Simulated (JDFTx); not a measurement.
An input for JDFTx (a modified build) (SrHg2(1 0 -1 0), CANDLE, water, 2 M NaF; bohr, hartree) and the course of its log:

```
lattice \
  7.5899149042 0.0000000000 0.0000000000 \
  0.0000000000 9.4775816053 0.0000000000 \
  0.0000000000 0.0000000000 46.6762352783
coords-type Lattice
ion Hg 0.5000000000 0.7948138300 -0.1172306260 0
ion Hg 0.5000000000 0.2948138300 -0.0586153130 0
ion Hg 0.5000000000 0.2948138300 0.0586153130 0
ion Hg 0.5000000000 0.7948138300 0.1172306260 0
ion Sr 0.0000000000 0.2948138300 -0.1660866707 0
ion Sr 0.0000000000 0.7948138300 0.0000000000 0
ion Sr 0.0000000000 0.2948138300 0.1660866707 0
ion-species pseudo/hg_pbe_v1.upf
ion-species pseudo/sr_pbe_v1.upf
elec-cutoff 20 100
elec-ex-corr gga-PBE
coulomb-interaction Slab 001
coulomb-truncation-embed 0 0 0
kpoint-folding 6 4 1
elec-smearing Fermi 0.01
elec-n-bands 53
electronic-scf nIterations 100 energyDiffThreshold 1e-08
fluid LinearPCM
pcm-variant CANDLE
fluid-solvent H2O
fluid-cation Na+ 2
fluid-anion F- 2
fluid-minimize nIterations 400 knormThreshold 1e-12
wavefunction read vac.wfns
elec-initial-eigenvals vac.eigenvals
dump-name f0.$VAR
dump End State Ecomponents EigStats BandEigs Forces ElecDensity IonicPositions Fillings Kpoints Dtot FluidDebug BoundCharge FluidDensity
```

```
[one cycle in 5 is shown, and the last three; fluid-solver lines are left out]
	FillingsUpdate:  mu: -0.082084492  nElectrons: 78.000000
SCF: Cycle:  0   F: -265.601870255457868   dF: +8.832e-04   |Residual|: 1.049e-02   |deigs|: 3.929e-04
	FillingsUpdate:  mu: -0.056027166  nElectrons: 78.000000
SCF: Cycle:  5   F: -265.605993425017459   dF: -1.626e-04   |Residual|: 1.502e-03   |deigs|: 4.535e-03
	FillingsUpdate:  mu: -0.066347046  nElectrons: 78.000000
SCF: Cycle: 10   F: -265.606523078728742   dF: -2.166e-04   |Residual|: 1.440e-03   |deigs|: 4.310e-03
	FillingsUpdate:  mu: -0.060779533  nElectrons: 78.000000
SCF: Cycle: 15   F: -265.605515193565566   dF: +2.203e-05   |Residual|: 4.221e-03   |deigs|: 9.716e-05
	FillingsUpdate:  mu: -0.066320589  nElectrons: 78.000000
SCF: Cycle: 20   F: -265.606328687632697   dF: -1.576e-04   |Residual|: 1.748e-03   |deigs|: 3.759e-03
	FillingsUpdate:  mu: -0.071162011  nElectrons: 78.000000
SCF: Cycle: 25   F: -265.606496755293222   dF: -3.663e-05   |Residual|: 3.324e-03   |deigs|: 5.029e-04
	FillingsUpdate:  mu: -0.063434523  nElectrons: 78.000000
SCF: Cycle: 30   F: -265.605884532984703   dF: +5.184e-05   |Residual|: 4.762e-03   |deigs|: 5.141e-04
	FillingsUpdate:  mu: -0.065940162  nElectrons: 78.000000
SCF: Cycle: 35   F: -265.605611125978669   dF: +3.203e-03   |Residual|: 7.088e-03   |deigs|: 2.816e-02
	FillingsUpdate:  mu: -0.080751043  nElectrons: 78.000000
SCF: Cycle: 40   F: -265.607132220730193   dF: -6.766e-04   |Residual|: 5.977e-03   |deigs|: 7.834e-03
	FillingsUpdate:  mu: -0.080533273  nElectrons: 78.000000
SCF: Cycle: 45   F: -265.607134657703966   dF: -6.624e-04   |Residual|: 4.159e-03   |deigs|: 1.012e-02
	FillingsUpdate:  mu: -0.073604135  nElectrons: 78.000000
SCF: Cycle: 50   F: -265.606682628858152   dF: +1.572e-05   |Residual|: 3.050e-03   |deigs|: 1.339e-04
	FillingsUpdate:  mu: -0.097757690  nElectrons: 78.000000
SCF: Cycle: 55   F: -265.608911752208201   dF: -2.931e-05   |Residual|: 9.865e-03   |deigs|: 1.330e-03
	FillingsUpdate:  mu: -0.077381271  nElectrons: 78.000000
SCF: Cycle: 60   F: -265.606841032406862   dF: +2.138e-03   |Residual|: 4.955e-03   |deigs|: 1.896e-02
	FillingsUpdate:  mu: -0.068861599  nElectrons: 78.000000
SCF: Cycle: 65   F: -265.603035689101091   dF: +2.833e-03   |Residual|: 1.221e-02   |deigs|: 5.149e-03
	FillingsUpdate:  mu: -0.110755425  nElectrons: 78.000000
SCF: Cycle: 70   F: -265.611667374320973   dF: -1.982e-04   |Residual|: 1.530e-02   |deigs|: 2.864e-04
	FillingsUpdate:  mu: -0.110436349  nElectrons: 78.000000
SCF: Cycle: 75   F: -265.610923324755220   dF: -9.029e-04   |Residual|: 1.393e-02   |deigs|: 2.620e-03
	FillingsUpdate:  mu: -0.098502015  nElectrons: 78.000000
SCF: Cycle: 80   F: -265.608433729042019   dF: -2.606e-03   |Residual|: 9.346e-03   |deigs|: 3.247e-02
	FillingsUpdate:  mu: -0.088053841  nElectrons: 78.000000
SCF: Cycle: 85   F: -265.607539079901130   dF: -6.442e-04   |Residual|: 6.882e-03   |deigs|: 6.776e-03
	FillingsUpdate:  mu: -0.085579823  nElectrons: 78.000000
SCF: Cycle: 90   F: -265.606982932478786   dF: -7.594e-03   |Residual|: 7.313e-03   |deigs|: 1.128e-02
	FillingsUpdate:  mu: -0.109204726  nElectrons: 78.000000
SCF: Cycle: 95   F: -265.610605965626178   dF: -1.207e-03   |Residual|: 1.287e-02   |deigs|: 5.814e-03
	FillingsUpdate:  mu: -0.110569993  nElectrons: 78.000000
SCF: Cycle: 97   F: -265.611278727502850   dF: -1.775e-04   |Residual|: 1.359e-02   |deigs|: 1.603e-04
	FillingsUpdate:  mu: -0.110139237  nElectrons: 78.000000
SCF: Cycle: 98   F: -265.611279630626711   dF: -9.031e-07   |Residual|: 1.311e-02   |deigs|: 4.283e-04
	FillingsUpdate:  mu: -0.109543732  nElectrons: 78.000000
SCF: Cycle: 99   F: -265.611135763469690   dF: +1.439e-04   |Residual|: 1.263e-02   |deigs|: 5.455e-04
SCF: None of the convergence criteria satisfied after 100 iterations.
IonicMinimize: Iter:   0  F: -265.611135763469690  |grad|_K:  0.000e+00
IonicMinimize: Converged (|grad|_K<1.000000e-04).
```

This run gave no converged result. The electronic loop ended without meeting its threshold, so the last energy, levels and forces aren't results.
